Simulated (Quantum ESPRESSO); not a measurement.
## Worked example: self-consistent single point of MgH2 (P4_2/mnm, 6 atoms in the cell) in Quantum ESPRESSO

Method of the run: PBE, GBRV 1.5 ultrasoft (PBE) pseudopotentials (plane waves; Quantum ESPRESSO).

This input was run:

```fortran
&control
    calculation = 'scf'
    prefix = 'mgh2'
    outdir = './tmp'
    pseudo_dir = './'
    verbosity = 'high'
    tprnfor = .true.
    tstress = .true.
/
&system
    ibrav = 6
    celldm(1) = 8.5671867696
    celldm(3) = 0.668141592920
    nat = 6
    ntyp = 2
    ecutwfc = 40
    ecutrho = 200
    occupations = 'smearing'
    smearing = 'fd'
    degauss = 0.000734986
/
&electrons
    conv_thr = 1.0d-9
/
ATOMIC_SPECIES
Mg    24.3050  mg_pbe_v1.4.uspp.F.UPF
H      1.0080  h_pbe_v1.4.uspp.F.UPF
ATOMIC_POSITIONS crystal
Mg    0.0000000000    0.0000000000    0.0000000000
Mg    0.5000000000    0.5000000000    0.5000000000
H     0.3040000000    0.3040000000    0.0000000000
H     0.8040000000    0.1960000000    0.5000000000
H     0.1960000000    0.8040000000    0.5000000000
H     0.6960000000    0.6960000000    0.0000000000
K_POINTS automatic
3 3 5  0 0 0
```

The program printed (abridged):

```
     G-vector sticks info
     --------------------
     sticks:   dense  smooth     PW     G-vecs:    dense   smooth      PW
     Sum        1177     941    277                20025    14395    2321

     bravais-lattice index     =            6
     lattice parameter (alat)  =       8.5672  a.u.
     unit-cell volume          =     420.1295 (a.u.)^3
     number of atoms/cell      =            6
     number of atomic types    =            2
     number of electrons       =        24.00
     number of Kohn-Sham states=           16
     kinetic-energy cutoff     =      40.0000  Ry
     charge density cutoff     =     200.0000  Ry
     scf convergence threshold =      1.0E-09
     mixing beta               =       0.7000
     number of iterations used =            8  plain     mixing
     Exchange-correlation=  SLA  PW   PBX  PBC
                           (   1   4   3   4   0   0   0)

     crystal axes: (cart. coord. in units of alat)
               a(1) = (   1.000000   0.000000   0.000000 )
               a(2) = (   0.000000   1.000000   0.000000 )
               a(3) = (   0.000000   0.000000   0.668142 )

     reciprocal axes: (cart. coord. in units 2 pi/alat)
               b(1) = (  1.000000  0.000000  0.000000 )
               b(2) = (  0.000000  1.000000  0.000000 )
               b(3) = (  0.000000  0.000000  1.496689 )

     ./mg_pbe_v1.4.uspp.F.UPF
     Pseudo is Ultrasoft, Zval = 10.0
     Using radial grid of  821 points,  7 beta functions with:
     Q(r) pseudized with  8 coefficients,  rinner =    1.200   1.200   1.200
                                                       1.200   1.200

     ./h_pbe_v1.4.uspp.F.UPF
     Pseudo is Ultrasoft, Zval =  1.0
     Using radial grid of  615 points,  2 beta functions with:
     Q(r) pseudized with  8 coefficients,  rinner =    0.700

     atomic species   valence    mass     pseudopotential
     Mg               10.00    24.30500     Mg( 1.00)
     H                 1.00     1.00800     H ( 1.00)

     16 Sym. Ops., with inversion, found ( 8 have fractional translation)

     point group D_4h(4/mmm)
     there are 10 classes
   Cartesian axes

     site n.     atom                  positions (alat units)
         1        Mg     tau(   1) = (   0.0000000   0.0000000   0.0000000  )
         2        Mg     tau(   2) = (   0.5000000   0.5000000   0.3340708  )
         3        H      tau(   3) = (   0.3040000   0.3040000   0.0000000  )
         4        H      tau(   4) = (   0.8040000   0.1960000   0.3340708  )
         5        H      tau(   5) = (   0.1960000   0.8040000   0.3340708  )
         6        H      tau(   6) = (   0.6960000   0.6960000   0.0000000  )

   Crystallographic axes

     site n.     atom                  positions (cryst. coord.)
         1        Mg     tau(   1) = (  0.0000000  0.0000000  0.0000000  )
         2        Mg     tau(   2) = (  0.5000000  0.5000000  0.5000000  )
         3        H      tau(   3) = (  0.3040000  0.3040000  0.0000000  )
         4        H      tau(   4) = (  0.8040000  0.1960000  0.5000000  )
         5        H      tau(   5) = (  0.1960000  0.8040000  0.5000000  )
         6        H      tau(   6) = (  0.6960000  0.6960000  0.0000000  )

     number of k points=     9  Fermi-Dirac smearing, width (Ry)=  0.0007
                       cart. coord. in units 2pi/alat
        k(    1) = (   0.0000000   0.0000000   0.0000000), wk =   0.0444444
        k(    2) = (   0.0000000   0.0000000   0.2993377), wk =   0.0888889
        k(    3) = (   0.0000000   0.0000000   0.5986755), wk =   0.0888889
   [... 6 lines left out ...]

     Dense  grid:    20025 G-vectors     FFT dimensions: (  40,  40,  30)

     Smooth grid:    14395 G-vectors     FFT dimensions: (  36,  36,  24)

     Initial potential from superposition of free atoms

     starting charge      23.3995, renormalised to      24.0000

     Self-consistent Calculation

     iteration #  1     ecut=    40.00 Ry     beta= 0.70
     Davidson diagonalization with overlap

---- Real-time Memory Report at c_bands before calling an iterative solver
           112 MiB given to the printing process from OS
            23 MiB allocation reported by mallinfo(arena+hblkhd)
------------------
     ethr =  1.00E-02,  avg # of iterations =  5.2

     total energy              =    -255.29560070 Ry
     estimated scf accuracy    <       0.55485935 Ry

     iteration #  2     ecut=    40.00 Ry     beta= 0.70
     Davidson diagonalization with overlap

---- Real-time Memory Report at c_bands before calling an iterative solver
           123 MiB given to the printing process from OS
            31 MiB allocation reported by mallinfo(arena+hblkhd)
------------------
     ethr =  2.31E-03,  avg # of iterations =  2.0

     total energy              =    -255.39176726 Ry
     estimated scf accuracy    <       0.01038660 Ry

     iteration #  3     ecut=    40.00 Ry     beta= 0.70
     Davidson diagonalization with overlap

---- Real-time Memory Report at c_bands before calling an iterative solver
           123 MiB given to the printing process from OS
            31 MiB allocation reported by mallinfo(arena+hblkhd)
------------------
     ethr =  4.33E-05,  avg # of iterations =  5.1

     total energy              =    -255.39300046 Ry
     estimated scf accuracy    <       0.00036976 Ry

   [... 2 blocks of this kind left out ...]

     iteration #  6     ecut=    40.00 Ry     beta= 0.70
     Davidson diagonalization with overlap

---- Real-time Memory Report at c_bands before calling an iterative solver
           125 MiB given to the printing process from OS
            33 MiB allocation reported by mallinfo(arena+hblkhd)
------------------
     ethr =  1.36E-09,  avg # of iterations =  2.0

     total energy              =    -255.39303326 Ry
     estimated scf accuracy    <       0.00000004 Ry

     iteration #  7     ecut=    40.00 Ry     beta= 0.70
     Davidson diagonalization with overlap

---- Real-time Memory Report at c_bands before calling an iterative solver
           125 MiB given to the printing process from OS
            33 MiB allocation reported by mallinfo(arena+hblkhd)
------------------
     ethr =  1.69E-10,  avg # of iterations =  2.0

     End of self-consistent calculation

          k = 0.0000 0.0000 0.0000 (  1835 PWs)   bands (ev):

   -72.0981 -72.0973 -38.8811 -38.8811 -38.8624 -38.8624 -38.8460 -38.8436
    -4.8135   0.1121   0.1121   1.1198   6.2939   6.4925  10.6445  10.6445

     occupation numbers
     1.0000   1.0000   1.0000   1.0000   1.0000   1.0000   1.0000   1.0000
     1.0000   1.0000   1.0000   1.0000   0.0000   0.0000   0.0000   0.0000

          k = 0.0000 0.0000 0.2993 (  1791 PWs)   bands (ev):

   -72.0973 -72.0967 -38.8795 -38.8795 -38.8618 -38.8618 -38.8568 -38.8549
    -4.2235   0.4902   0.4902   1.0454   6.6171   6.9467   9.3241  10.8215

     occupation numbers
     1.0000   1.0000   1.0000   1.0000   1.0000   1.0000   1.0000   1.0000
     1.0000   1.0000   1.0000   1.0000   0.0000   0.0000   0.0000   0.0000

   [... 7 blocks of this kind left out ...]

     the Fermi energy is     1.8659 ev

!    total energy              =    -255.39303327 Ry
     estimated scf accuracy    <          4.2E-10 Ry
     smearing contrib. (-TS)   =       0.00000000 Ry
     internal energy E=F+TS    =    -255.39303327 Ry

     The total energy is F=E-TS. E is the sum of the following terms:
     one-electron contribution =    -221.28264850 Ry
     hartree contribution      =     106.56915968 Ry
     xc contribution           =     -36.71616576 Ry
     ewald contribution        =    -103.96337869 Ry

     convergence has been achieved in   7 iterations

     Forces acting on atoms (cartesian axes, Ry/au):

     atom    1 type  1   force =     0.00000000    0.00000000    0.00000000
     atom    2 type  1   force =     0.00000000    0.00000000    0.00000000
     atom    3 type  2   force =     0.00058997    0.00058997    0.00000000
     atom    4 type  2   force =     0.00058997   -0.00058997    0.00000000
     atom    5 type  2   force =    -0.00058997    0.00058997   -0.00000000
     atom    6 type  2   force =    -0.00058997   -0.00058997   -0.00000000

     Total force =     0.001669     Total SCF correction =     0.000000

          total   stress  (Ry/bohr**3)                   (kbar)     P=       -6.24
  -0.00003134   0.00000000   0.00000000           -4.61        0.00        0.00
   0.00000000  -0.00003134   0.00000000            0.00       -4.61        0.00
   0.00000000   0.00000000  -0.00006457            0.00        0.00       -9.50

   JOB DONE.
```

The run converged in 7 iterations.

The starting cell has typed, rounded lattice constants, without a prior relaxation at this level. Its lattice was rescaled by up to half a per cent.
